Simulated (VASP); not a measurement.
# Lattice of Li2Pt across functionals and dispersion corrections, part 3 of 3

How close do the usual functionals, with and without dispersion, come to the cell of Li2Pt? The start is a cell from a database of measured crystal structures.

VASP 6.6.1, plane waves and PAW; the level of theory is named at each step.

Still holding for the runs below: The k-mesh is coarse for a metal.

So far. Step 3 (Relaxation with LDA): It ends at 12.85 Å³/atom, -4.5 % from the start, with 0.08 GPa left. The conventional cell has a = 4.150 and c = 2.584 Å. Step 4 (Relaxation with PBE): It ends at 13.80 Å³/atom, +2.5 % from the start, with 0.01 GPa left. The conventional cell has a = 4.261 and c = 2.633 Å.

**5. Relaxation with r2SCAN (continued)**

Level of this step: r2SCAN; plane waves and PAW (Li_sv, Pt) (VASP).

Step by step:

```csv
step,energy less that of the first step (eV),largest force (eV/Å),pressure (GPa),volume (Å³)
1,0.0000,0.0000,-0.68,40.38
2,-0.0060,0.0000,0.42,40.05
3,-0.0060,0.0000,1.62,39.67
4,-0.0071,0.0000,1.02,39.86
5,-0.0102,0.0000,0.47,40.25
6,-0.0104,0.0000,0.38,40.32
7,-0.0105,0.0000,0.20,40.46
8,-0.0105,0.0000,0.31,40.37
9,-0.0108,0.0000,-0.08,40.53
10,-0.0108,0.0000,-0.02,40.51
```

```csv
"conventional cell, symmetrised",before,after,change
a (Å),4.186,4.236,+1.2 %
b (Å),4.186,4.236,+1.2 %
c (Å),2.661,2.607,-2.0 %
volume (Å³/atom),13.46,13.50,+0.3 %
```

Final coordinates:

```xyz
3
Lattice="4.2361 0.0000 0.0000 -2.1181 3.6686 0.0000 0.0000 0.0000 2.6065" Properties=species:S:1:pos:R:3 pbc="T T T"
Li    0.0000    2.4457    1.3033
Li    2.1181    1.2229    1.3033
Pt    0.0000    0.0000    0.0000
```

It ends at 13.50 Å³/atom, +0.3 % from the start, with -0.02 GPa left. The conventional cell has a = 4.236 and c = 2.607 Å.

**6. Relaxation with PBEsol + D3(BJ)**

This step: PBEsol with D3(BJ); plane waves and PAW (Li_sv, Pt) (VASP 6.6.1).

A dispersion term adds the long-range attraction that semilocal functionals lack. D3 with Becke-Johnson damping keeps a finite attraction at short range.

INCAR

```
SYSTEM = Li2Pt
PREC = Accurate
ENCUT = 700
EDIFF = 1E-06
NELM = 100
ISMEAR = -1
SIGMA = 0.05
LREAL = .FALSE.
ALGO = Normal
GGA = PS
IVDW = 12
NBANDS = 14
LASPH = .TRUE.
LORBIT = 11
LWAVE = .FALSE.
LCHARG = .FALSE.
KPAR = 2
IBRION = 2
NSW = 60
ISIF = 3
EDIFFG = -0.01
```

POSCAR

```
Li2Pt
1.0
    4.1860000000      0.0000000000      0.0000000000
   -2.0930000000      3.6251823402      0.0000000000
    0.0000000000      0.0000000000      2.6610000000
Li Pt
2 1
Direct
    0.3333333333      0.6666666667      0.5000000000
    0.6666666667      0.3333333333      0.5000000000
    0.0000000000      0.0000000000      0.0000000000
```

KPOINTS

```
Automatic mesh
0
Gamma
5 5 7
0 0 0
```

PAW data sets: Li_sv and Pt (PBE family, release 64).

On the command line:

```
$ mpirun -np 2 vasp_std
```

The program printed:

```text
[banner, memory and clock lines left out]
running    2 mpi-ranks, on    1 nodes
[...]
[... a notice as in an earlier step ...]

 LDA part: xc-table for (Slater+PW92), standard interpolation
 POSCAR, INCAR and KPOINTS ok, starting setup
[...]
entering main loop
       N       E                     dE             d eps       ncg     rms          rms(c)
[... 12 cycles as in an earlier step ...]
   1 F= -.13386405E+02 E0= -.13377367E+02  d E =-.133864E+02
[... from here on, the cycles between the ionic steps are left out ...]
   2 F= -.13447673E+02 E0= -.13439848E+02  d E =-.612687E-01
   3 F= -.13447717E+02 E0= -.13439822E+02  d E =-.613126E-01
   4 F= -.13448099E+02 E0= -.13439855E+02  d E =-.381993E-03
   5 F= -.13448271E+02 E0= -.13439643E+02  d E =-.553547E-03
[...]
reached required accuracy - stopping structural energy minimisation
```

Run time: 49 s. Hardware: 2 MPI ranks of AMD EPYC 7571, shared host; peak memory 0.34 GiB; 95 s of CPU time.

OUTCAR, selected parts (step 6):

```text
 Edisp (eV)   -1.20845

 Edisp (eV)   -1.21072

  Total      -0.01851    -0.01851    -0.00232     0.00000     0.00000     0.00000
  in kB      -0.79181    -0.79181    -0.09933     0.00000     0.00000     0.00000
  external pressure =       -0.56 kB  Pullay stress =        0.00 kB

 POSITION                                       TOTAL-FORCE (eV/Angst)
 -----------------------------------------------------------------------------------
     -0.00000      2.36332      1.29082         0.000000      0.000000      0.000000
      2.04669      1.18166      1.29082        -0.000000     -0.000000     -0.000000
      0.00000      0.00000      0.00000        -0.000000      0.000000      0.000000
 -----------------------------------------------------------------------------------
    total drift:                               -0.000000      0.000000     -0.000000

  FREE ENERGIE OF THE ION-ELECTRON SYSTEM (eV)
  ---------------------------------------------------
  free  energy   TOTEN  =       -13.4482709106 eV

  energy  without entropy=      -13.4310143209  energy(sigma->0) =      -13.43964262

[... 2 parts as in an earlier step ...]

[... 2 further parts left out ...]
[key lines of the parts left out:]
E-fermi :   5.8122
```

Dispersion corrections of this kind ignore metallic screening and tend to overbind metals.

It ends at 12.49 Å³/atom, -7.2 % from the start, with -0.06 GPa left. The conventional cell has a = 4.093 and c = 2.582 Å. Against plain PBEsol, the dispersion term moves a by -3.0 % and c by -0.6 %.

**7. The cells as a table**

This step: relaxed cells at several levels; plane waves and PAW (VASP 6.6.1).

Derived from the runs above.

Lengths are those of the conventional cell; cost is the wall time of each run, as given at its step, times its ranks, without the set-up around it. Results by level, by row:

```csv
level,volume (Å³/atom),change from the start (%),a (Å),c (Å),cost (core minutes)
PBEsol,13.35,-0.8,4.219,2.598,2.3
LDA,12.85,-4.5,4.15,2.584,1.3
PBE,13.8,2.5,4.261,2.633,2.03
r2SCAN,13.5,0.3,4.236,2.607,14.8
PBEsol + D3(BJ),12.49,-7.2,4.093,2.582,1.63
```

**8. Summary of results**

```
volume, PBEsol          : 13.35 Å³/atom
volume, LDA             : 12.85 Å³/atom
volume, PBE             : 13.80 Å³/atom
volume, r2SCAN          : 13.50 Å³/atom
volume, PBEsol + D3(BJ) : 12.49 Å³/atom
```

What this shows: For Li2Pt the levels give volumes between 12.49 Å³/atom (PBEsol + D3(BJ)) and 13.80 Å³/atom (PBE), a spread of 10.5 %, while the cost of the finished runs spans a factor of 11. Against the volume of the start, a cell from experiment, r2SCAN comes nearest (+0.3 %) and PBEsol + D3(BJ) lies farthest (-7.2 %); thermal expansion is in that cell alone. Within 2 % of it: PBEsol and r2SCAN. The costs hold the number of ionic steps as well as the price of the functional. Against the listed lengths the levels give a from -2.2 % to +1.8 % and c from -3.0 % to -1.0 %. Adding D3(BJ) to PBEsol changes the volume by -6.5 % (a by -3.0 % and c by -0.6 %). Pairwise corrections of the D and TS kind ignore the screening in a metal, so they may overbind here. Within 0.02 Å all end in space group P6/mmm; the runs can't lower the symmetry of the start. The k-sampling is coarse for a metal, so the Fermi level, pressures and the shape of the cell carry errors. Spin-orbit coupling is left out. Each is a single relaxation on the plane waves of the start cell, so larger changes of volume carry a basis-set error that was not tested here. Zero-point and thermal expansion are not included.

[Lines on the potential files, build, host, timing and source positions are cut from VASP's logs without a mark.]

[Logs are printed without paths, hosts, clocks, repeated set-up lines and the standing remarks that a program may print on its own settings, such as how far it seeks lower states.]

[Hosts, paths, dates, database ids (printed as entryN), source tags and the programs' standing remarks are cut or masked in the printed files.]

[A measured line is paired with the nearest computed mode of its activity, which favours agreement.]

[In band tables of VASP the shares of atoms and orbitals are scaled to a sum of 1 inside the atoms' spheres.]
